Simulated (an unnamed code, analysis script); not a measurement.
**EuMg2Bi2: anisotropy, cost against accuracy**

Which way do the moments of EuMg2Bi2 point, and how firm is the answer?

Method: PBE, PAW set soft_1, in the unnamed code.

This account leaves out most program logs.

In doubt: warnings of the run leave room for a lower electronic state (unnamed code, analysis script), so energies may not be the lowest and differences between runs may mislead.

## 1. The starting structure

Symmetry: P-3m1, No. 164, trigonal system. Conventional cell: a = 4.772 Å, b = 4.772 Å, c = 7.837 Å, α = 90.00°, β = 90.00°, γ = 120.00°. Eu has 6 Bi at 3.38 Å nearest. Nearest to Mg lie 4 Bi at 2.92 to 2.96 Å. Nearest to Bi lie 4 Mg at 2.92 to 2.96 Å and 3 Eu at 3.38 Å. Farther neighbours are not listed.

As a file:

```cif
data_structure
_symmetry_space_group_name_H-M 'P 1'
_symmetry_Int_Tables_number 1
_cell_length_a 4.7716
_cell_length_b 4.7716
_cell_length_c 7.8365
_cell_angle_alpha 90.000
_cell_angle_beta 90.000
_cell_angle_gamma 120.000
_cell_volume 154.52
loop_
_atom_site_label
_atom_site_type_symbol
_atom_site_fract_x
_atom_site_fract_y
_atom_site_fract_z
_atom_site_occupancy
Eu1 Eu 0.00000 0.00000 0.00000 1
Mg2 Mg 0.66667 0.33333 0.62760 1
Mg3 Mg 0.33333 0.66667 0.37240 1
Bi4 Bi 0.66667 0.33333 0.24992 1
Bi5 Bi 0.33333 0.66667 0.75008 1
```

## 2. Collinear start 1: ferro +

The order that a run ends on hangs on its start, so several orders are typed, some in doubled cells, and the lowest is carried on.

Input file input.yaml:

```yaml
crystal:
  lattice:
    - [4.7716, 0.0, 0.0]
    - [-2.3858, 4.1323268167, 0.0]
    - [0.0, 0.0, 7.8365]
  atoms:
    - { symbol: Eu, position: [0.0, 0.0, 0.0], spin: 7.0 }
    - { symbol: Mg, position: [0.6666666667, 0.3333333333, 0.6276] }
    - { symbol: Mg, position: [0.3333333333, 0.6666666667, 0.3724] }
    - { symbol: Bi, position: [0.6666666667, 0.3333333333, 0.24992] }
    - { symbol: Bi, position: [0.3333333333, 0.6666666667, 0.75008] }
magnetization:
  spin_polarized: true
kpoints:
  mp_grid: { grid: [8, 8, 4] }
hamiltonian:
  xc: pbe
  pseudopotentials: { kind: paw, paw: { folder: soft_1 } }
scf:
  occupations: { method: fermi_dirac, width: 0.05 }
  max_iter: 120
  convergence: { dr2_threshold: 1.0e-08 }
  lower_state_search: "off"
```

On the command line:

```
> dft run input.yaml --threads 16 --pin off --max-ram 92160MiB --backend cuda --events-out ev --progress --plain --runs-dir out --max-vram 78GiB
```

It took 2.5 s on 1 × NVIDIA GB200 with 16 threads of Arm Neoverse V2, shared host; peak memory 1.1 GiB.

It ends ferromagnetic, with 6.89 μB on the largest site.

## 3. Collinear start 2: antiferro q=(0,1/2,0) +-

A self-consistent run from these starting moments shows which magnetic state they lead to.

input.yaml, the sections that differ from step 2:

```yaml
crystal:
  lattice:
    - [4.7716, 0.0, 0.0]
    - [-4.7716, 8.2646536334, 0.0]
    - [0.0, 0.0, 7.8365]
  atoms:
    - { symbol: Eu, position: [0.0, 0.0, 0.0], spin: 7.0 }
    - { symbol: Eu, position: [0.0, 0.5, 0.0], spin: -7.0 }
    - { symbol: Mg, position: [0.6666666667, 0.1666666666, 0.6276] }
    - { symbol: Mg, position: [0.6666666667, 0.6666666666, 0.6276] }
    - { symbol: Mg, position: [0.3333333333, 0.3333333334, 0.3724] }
    - { symbol: Mg, position: [0.3333333333, 0.8333333333, 0.3724] }
    - { symbol: Bi, position: [0.6666666667, 0.1666666666, 0.24992] }
    - { symbol: Bi, position: [0.6666666667, 0.6666666666, 0.24992] }
    - { symbol: Bi, position: [0.3333333333, 0.3333333334, 0.75008] }
    - { symbol: Bi, position: [0.3333333333, 0.8333333333, 0.75008] }
kpoints:
  mp_grid: { grid: [8, 4, 4] }
# magnetization, hamiltonian, scf: as in step 2
```

The job ended after 5.3 s (1 × NVIDIA GB200 with 16 threads; peak memory 1.1 GiB; 53 s of CPU time).

It ends antiferromagnetic, with 6.89 μB on the largest site.

## 4. The collinear states

```csv
typed order,atoms,final state,energy (meV/atom),largest moment (μB)
ferro +,5,ferromagnetic,0.00,6.89
"antiferro q=(0,1/2,0) +-",10,antiferromagnetic,1.52,6.89
```

The session goes on from the lowest state with moments found, typed ferro +.

Spin moment in the atom's sphere by atom:

```csv
atom,spin moment in the atom's sphere (μB)
Eu1,6.89
Mg2,-0.01
Mg3,-0.01
Bi4,-0.02
Bi5,-0.02
```

Tables count atoms from 1; parts of the log count from 0.

## 5. The same state on a denser mesh

Levels at the Fermi energy are partly filled, so moments and energy differences can hang on the k-mesh, and the state is solved again on a denser one.

input.yaml, the sections that differ from step 3:

```yaml
crystal:
  lattice:
    - [4.7716, 0.0, 0.0]
    - [-2.3858, 4.1323268167, 0.0]
    - [0.0, 0.0, 7.8365]
  atoms:
    - { symbol: Eu, position: [0.0, 0.0, 0.0], spin: 6.89 }
    - { symbol: Mg, position: [0.6666666667, 0.3333333333, 0.6276] }
    - { symbol: Mg, position: [0.3333333333, 0.6666666667, 0.3724] }
    - { symbol: Bi, position: [0.6666666667, 0.3333333333, 0.24992] }
    - { symbol: Bi, position: [0.3333333333, 0.6666666667, 0.75008] }
kpoints:
  mp_grid: { grid: [9, 9, 5] }
basis:
  ecutwfc: 420.0
checkpoint:
  read: start
  write: ck
  compress: false
  write_wavefunctions: false
  write_every: 100000
# magnetization, hamiltonian, scf: as in step 3
```

It took 1.5 s on 1 × NVIDIA GB200 with 16 threads; peak memory 1.1 GiB.

Spin moment in the atom's sphere by atom:

| atom | spin moment in the atom's sphere (μB) |
| --- | --- |
| Eu1 | 6.89 |
| Mg2 | -0.01 |
| Mg3 | -0.01 |
| Bi4 | -0.02 |
| Bi5 | -0.02 |

The run ends ferromagnetic, with a net moment of 7.00 μB a cell.

The folder named start holds the saved collinear state.

## 6. Moments along [001], mesh 7×7×4

Spin–orbit coupling ties the moments to the lattice. One self-consistent run is made for each direction, alike in all else, and the energies are subtracted.

Input file input.yaml:

```yaml
crystal:
  lattice:
    - [4.7716, 0.0, 0.0]
    - [-2.3858, 4.1323268167, 0.0]
    - [0.0, 0.0, 7.8365]
  atoms:
    - { symbol: Eu, position: [0.0, 0.0, 0.0], spin: 6.89, spin_axis: [0.0, 0.0, 1.0] }
    - { symbol: Mg, position: [0.6666666667, 0.3333333333, 0.6276] }
    - { symbol: Mg, position: [0.3333333333, 0.6666666667, 0.3724] }
    - { symbol: Bi, position: [0.6666666667, 0.3333333333, 0.24992] }
    - { symbol: Bi, position: [0.3333333333, 0.6666666667, 0.75008] }
kpoints:
  mp_grid: { grid: [7, 7, 4] }
hamiltonian:
  xc: pbe
  pseudopotentials: { kind: paw_fr, paw: { folder: soft_1 } }
scf:
  occupations: { method: fermi_dirac, width: 0.05 }
  max_iter: 120
  convergence: { dr2_threshold: 1.0e-08 }
  lower_state_search: "off"
basis:
  ecutwfc: 420.0
magnetization:
  noncollinear: true
  spin_orbit: true
output:
  hubbard: { sites: [{ species: Eu, l: f }] }
```

The job ended after 2.9 s (1 × NVIDIA GB200 with 16 threads; peak memory 1.6 GiB).

It ends ferromagnetic, with 6.83 μB on the largest site. The orbital moment of Eu no. 1 has a size of 0.13 μB.

Orbital moment of the d or f shell by atom:

```csv
atom,x (μB),y (μB),z (μB),size
Eu1,0.000,0.000,-0.128,0.128
```

## 7. Moments along [100], mesh 7×7×4

input.yaml, as its differences from that of step 6:

```diff
@@ -6,3 +6,3 @@
   atoms:
-    - { symbol: Eu, position: [0.0, 0.0, 0.0], spin: 6.89, spin_axis: [0.0, 0.0, 1.0] }
+    - { symbol: Eu, position: [0.0, 0.0, 0.0], spin: 6.89, spin_axis: [1.0, 0.0, 0.0] }
     - { symbol: Mg, position: [0.6666666667, 0.3333333333, 0.6276] }
```

It took 4.8 s on 1 × NVIDIA GB200 with 16 threads; peak memory 1.7 GiB.

It ends ferromagnetic, with 6.83 μB on the largest site, -0.558 meV from the first direction. The orbital moment of Eu no. 1 has a size of 0.13 μB.

## 8. Moments along [120], mesh 7×7×4

input.yaml, as its differences from that of step 7:

```diff
@@ -6,3 +6,3 @@
   atoms:
-    - { symbol: Eu, position: [0.0, 0.0, 0.0], spin: 6.89, spin_axis: [1.0, 0.0, 0.0] }
+    - { symbol: Eu, position: [0.0, 0.0, 0.0], spin: 6.89, spin_axis: [0.0, 1.0, 0.0] }
     - { symbol: Mg, position: [0.6666666667, 0.3333333333, 0.6276] }
```

Run time: 5 s. Hardware: 1 × NVIDIA GB200 with 16 threads; peak memory 1.7 GiB; 36 s of CPU time.

It ends ferromagnetic, with 6.83 μB on the largest site, -0.561 meV from the first direction. The orbital moment of Eu no. 1 has a size of 0.13 μB.

## 9. Moments along [001], mesh 9×9×5

The anisotropy is a small difference of large sums over k, so the mesh is changed to 9×9×5.

input.yaml, as its differences from that of step 8:

```diff
@@ -6,3 +6,3 @@
   atoms:
-    - { symbol: Eu, position: [0.0, 0.0, 0.0], spin: 6.89, spin_axis: [0.0, 1.0, 0.0] }
+    - { symbol: Eu, position: [0.0, 0.0, 0.0], spin: 6.89, spin_axis: [0.0, 0.0, 1.0] }
     - { symbol: Mg, position: [0.6666666667, 0.3333333333, 0.6276] }
@@ -12,3 +12,3 @@
 kpoints:
-  mp_grid: { grid: [7, 7, 4] }
+  mp_grid: { grid: [9, 9, 5] }
 hamiltonian:
```

It took 4.6 s on 1 × NVIDIA GB200 with 16 threads; peak memory 1.7 GiB.

It ends ferromagnetic, with 6.84 μB on the largest site. The orbital moment of Eu no. 1 has a size of 0.12 μB.

## 10. Force theorem on 9×9×5

The force theorem adds spin–orbit coupling to the states of one collinear run, with charge and longitudinal magnetisation frozen, and gives all directions at once.

Input file input.yaml:

```yaml
crystal:
  lattice:
    - [4.7716, 0.0, 0.0]
    - [-2.3858, 4.1323268167, 0.0]
    - [0.0, 0.0, 7.8365]
  atoms:
    - { symbol: Eu, position: [0.0, 0.0, 0.0], spin: 6.89 }
    - { symbol: Mg, position: [0.6666666667, 0.3333333333, 0.6276] }
    - { symbol: Mg, position: [0.3333333333, 0.6666666667, 0.3724] }
    - { symbol: Bi, position: [0.6666666667, 0.3333333333, 0.24992] }
    - { symbol: Bi, position: [0.3333333333, 0.6666666667, 0.75008] }
magnetization:
  spin_polarized: true
kpoints:
  mp_grid: { grid: [9, 9, 5] }
hamiltonian:
  xc: pbe
  pseudopotentials: { kind: paw, paw: { folder: soft_1 } }
scf:
  occupations: { method: fermi_dirac, width: 0.05 }
  max_iter: 120
  convergence: { dr2_threshold: 1.0e-08 }
  lower_state_search: "off"
basis:
  ecutwfc: 420.0
output:
  eigenstates:
    nscf_kmesh: { grid: [9, 9, 5] }
    top_band: c71
    magnetocrystalline_anisotropy:
      directions:
        - [0.0, 0.0, 1.0]
        - [1.0, 0.0, 0.0]
        - [0.0, 1.0, 0.0]
        - [0.707107, 0.0, 0.707107]
checkpoint:
  read: start
```

Elapsed: 10 s, on 1 × NVIDIA GB200 with 16 threads; peak memory 1.3 GiB.

magnetocrystalline_anisotropy.tsv:

```text
# direction_x	direction_y	direction_z	energy_mev	energy_tetrahedra_mev	beyond_first_order_mev	atom_0_mev	atom_1_mev	atom_2_mev	atom_3_mev	atom_4_mev	orbital_0_along_direction_mub	orbital_1_along_direction_mub	orbital_2_along_direction_mub	orbital_3_along_direction_mub	orbital_4_along_direction_mub
# format = dft-magnetocrystalline-anisotropy/3
# nscf_kmesh_grid = 9 9 5
# nscf_kmesh_shift = 0 0 0
# n_bands = 105
# occupation_method = fermi_dirac
# smearing_width_ev = 0.05
# xc_rung = gga
# a1_ang = 4.7716 0 0
# a2_ang = -2.3858 4.13233 0
# a3_ang = 0 0 7.8365
# atom = 0 Eu 0 0 0
# atom = 1 Mg 0.666667 0.333333 0.6276
# atom = 2 Mg 0.333333 0.666667 0.3724
# atom = 3 Bi 0.666667 0.333333 0.24992
# atom = 4 Bi 0.333333 0.666667 0.75008
# kernel_functional = own
# kernel_scale = 1.01751
# goldstone_residual = 0.0324241
# bands_end_over_fermi_ev = 25.659
# easy_direction_run = 2
# easy_direction_tetrahedra = 2
0	0	1	0	0	0.0410571	0	0	0	0	0	-0.17868	0.000336504	0.000336504	-0.000776676	-0.000776676
1	0	0	-0.471284	-0.537103	0.040862	-0.141307	-0.000248253	-0.000248253	-0.105454	-0.105454	-0.179629	0.000576347	0.000576347	-0.00113692	-0.00113692
0	1	0	-0.482388	-0.587648	0.0412389	-0.16297	-0.000245124	-0.000245124	-0.104895	-0.104895	-0.180001	0.000577213	0.000577213	-0.00113711	-0.00113711
0.707107	0	0.707107	-0.215624	-0.347412	0.041827	-0.0898056	-9.1484e-05	-9.1484e-05	-0.0101317	-0.0101317	-0.179739	0.000441573	0.000441573	-0.000958901	-0.000958901
```

## 11. Moments along [001], mesh 12×12×7

The anisotropy is a small difference of large sums over k, so the mesh is changed to 12×12×7.

Input file input.yaml:

```yaml
crystal:
  lattice:
    - [4.7716, 0.0, 0.0]
    - [-2.3858, 4.1323268167, 0.0]
    - [0.0, 0.0, 7.8365]
  atoms:
    - { symbol: Eu, position: [0.0, 0.0, 0.0], spin: 6.89, spin_axis: [0.0, 0.0, 1.0] }
    - { symbol: Mg, position: [0.6666666667, 0.3333333333, 0.6276] }
    - { symbol: Mg, position: [0.3333333333, 0.6666666667, 0.3724] }
    - { symbol: Bi, position: [0.6666666667, 0.3333333333, 0.24992] }
    - { symbol: Bi, position: [0.3333333333, 0.6666666667, 0.75008] }
kpoints:
  mp_grid: { grid: [12, 12, 7] }
hamiltonian:
  xc: pbe
  pseudopotentials: { kind: paw_fr, paw: { folder: soft_1 } }
scf:
  occupations: { method: fermi_dirac, width: 0.05 }
  max_iter: 120
  convergence: { dr2_threshold: 1.0e-08 }
  lower_state_search: "off"
basis:
  ecutwfc: 420.0
magnetization:
  noncollinear: true
  spin_orbit: true
output:
  hubbard: { sites: [{ species: Eu, l: f }] }
```

Elapsed: 7.3 s, on 1 × NVIDIA GB200 with 16 threads; peak memory 2 GiB; 78 s of CPU time.

It ends ferromagnetic, with 6.84 μB on the largest site. The orbital moment of Eu no. 1 has a size of 0.11 μB.

For the largest orbital moment of the d or f shell, step 6 gave 0.128 μB; this run, with k-mesh 12×12×7, gives 0.108 μB (-15 %).

## 12. Moments along [001], mesh 16×16×9

The anisotropy is a small difference of large sums over k, so the mesh is changed to 16×16×9.

input.yaml, as its differences from that of step 11:

```diff
@@ -12,3 +12,3 @@
 kpoints:
-  mp_grid: { grid: [12, 12, 7] }
+  mp_grid: { grid: [16, 16, 9] }
 hamiltonian:
```

Run time: 16 s. Hardware: 1 × NVIDIA GB200 with 16 threads; peak memory 3 GiB; 2.8 min of CPU time.

It ends ferromagnetic, with 6.84 μB on the largest site. The orbital moment of Eu no. 1 has a size of 0.11 μB.

The spin–orbit runs not shown (10) differ from those above in the direction alone.

## 13. The ladder

Moments typed 45 degrees from [001] turned away from that direction in at least one run, so that direction is left out.

Directions (Cartesian, up to a sign that does not matter): [001] = (0, 0, 1); [100] = (1, 0, 0); [120] = (0, 1, 0).

Energies by direction:

```
         method           basis     mesh  smearing (eV)  E [001] (meV/cell)  E [100] (meV/cell)  E [120] (meV/cell)  cost of the runs that converged (minutes on one GPU)
self-consistent  PAW set soft_1    7x7x4           0.05                   0             -0.5575             -0.5613                                                0.4985
self-consistent  PAW set soft_1    9x9x5           0.05                   0             -0.4761             -0.4797                                                0.6257
  force theorem  PAW set soft_1    9x9x5           0.05                   0             -0.4713             -0.4824                                                0.1693
self-consistent  PAW set soft_1  12x12x7           0.05                   0              -0.435             -0.4381                                                 1.551
self-consistent  PAW set soft_1  16x16x9           0.05                   0             -0.4314             -0.4348                                                 3.184
```

Atoms are numbered from 1 in the order of the input (the log counts from 0); those that repeat these sizes, with either sign, are left out. Spin and orbital moments of the d and f shells:

| method | basis | mesh | direction | atom | shell spin along it (μB) | orbital moment along it (μB) |
| --- | --- | --- | --- | --- | --- | --- |
| self-consistent | PAW set soft_1 | 7x7x4 | [001] | Eu no. 1 | 6.834 | -0.1277 |
| self-consistent | PAW set soft_1 | 7x7x4 | [100] | Eu no. 1 | 6.834 | -0.1291 |
| self-consistent | PAW set soft_1 | 7x7x4 | [120] | Eu no. 1 | 6.834 | -0.1292 |
| self-consistent | PAW set soft_1 | 9x9x5 | [001] | Eu no. 1 | 6.838 | -0.1165 |
| self-consistent | PAW set soft_1 | 9x9x5 | [100] | Eu no. 1 | 6.838 | -0.117 |
| self-consistent | PAW set soft_1 | 9x9x5 | [120] | Eu no. 1 | 6.838 | -0.1171 |
| self-consistent | PAW set soft_1 | 12x12x7 | [001] | Eu no. 1 | 6.841 | -0.1079 |
| self-consistent | PAW set soft_1 | 12x12x7 | [100] | Eu no. 1 | 6.841 | -0.1075 |
| self-consistent | PAW set soft_1 | 12x12x7 | [120] | Eu no. 1 | 6.841 | -0.1076 |
| self-consistent | PAW set soft_1 | 16x16x9 | [001] | Eu no. 1 | 6.842 | -0.1061 |
| self-consistent | PAW set soft_1 | 16x16x9 | [100] | Eu no. 1 | 6.841 | -0.1059 |
| self-consistent | PAW set soft_1 | 16x16x9 | [120] | Eu no. 1 | 6.841 | -0.106 |

## 14. Summary of results

```json
{
 "easy direction among those tried, spin–orbit part": "[120]",
 "hardest less easiest direction, mesh 16x16x9": "0.435 meV a cell of 5 atoms",
 "orbital moment of Eu no. 1 along its axis, moments [120]": "-0.106 μB"
}
```

In words: The easy direction among those tried is [120], by 0.435 meV a cell against the hardest one tried, on the mesh 16x16x9. All levels agree on the spin–orbit part's easy direction. E([100]) − E([001]) runs from -0.557 to -0.431 meV over the levels, while their cost spans 0.17 to 3.2 minutes on one GPU. The size of the anisotropy is not settled between the levels. These are free energies at a smearing of 0.05 eV; extrapolated to zero smearing, E([001]) − E([120]) on the finest mesh is 0.512 meV in place of 0.435. On Eu no. 1 the orbital moment's part along the typed axis, for moments [120], is opposed to the spin, 1.5 % of it. Only a few collinear orders of small cells were compared at the start, and the real order can be another. Magnetic dipole terms are not in these energies. Point dipoles of the size of the site spins, for a spherical sample, add -0.089 meV for «[100]» and -0.089 meV for «[120]» against «[001]», which leaves the lowest direction as it is. Energies are free energies at a smearing of 0.05 eV, and with partly filled levels differences shift, at times strongly, as the smearing goes to zero. In doubt: the program's search for lower states was switched off, so a lower magnetic state than those reached may exist.

[Logs and program files are shortened in this print: banners, set-up blocks, solver, clock and traceback lines can be left out without a mark of their own.]

[Logs are printed without paths, hosts, clocks, repeated set-up lines and the standing remarks that a program may print on its own settings, such as how far it seeks lower states.]

[Hosts, paths, dates, database ids (printed as entryN), source tags and the programs' standing remarks are cut or masked in the printed files.]
